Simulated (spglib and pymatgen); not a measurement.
# Ti₂Sn: one structure

Ti$_{2}$Sn: hexagonal, a = 4.7353 Å, b = 4.7353 Å, c = 5.6189 Å, α = 90.00°, β = 90.00°, γ = 120.00°.

**Question.** Compute d for (-2 1 1) and (110) and their interplanar angle.

**Answer.** d(-2 1 1) = 2.182 Å, d(110) = 2.368 Å, angle between normals 117.4°; both lie in the zone [-1 1 -3].

**Question.** Give the spacings of the planes (331) and (1 2 -2) and the angle between them.

**Answer.** d(331) = 0.782 Å, d(1 2 -2) = 1.357 Å, angle between normals 38.3°; both lie in the zone [-8 7 3].

**Question.** Compute d for (3 -2 -1) and (102) and their interplanar angle.

**Answer.** d(3 -2 -1) = 1.494 Å, d(102) = 2.318 Å, angle between normals 78.9°; both lie in the zone [-4 -7 2].

The structure is the DFT-relaxed one (GGA, GGA+U or r2SCAN) of Materials Project entry mp-30875. (spglib and pymatgen; tolerance 0.01 Å.)
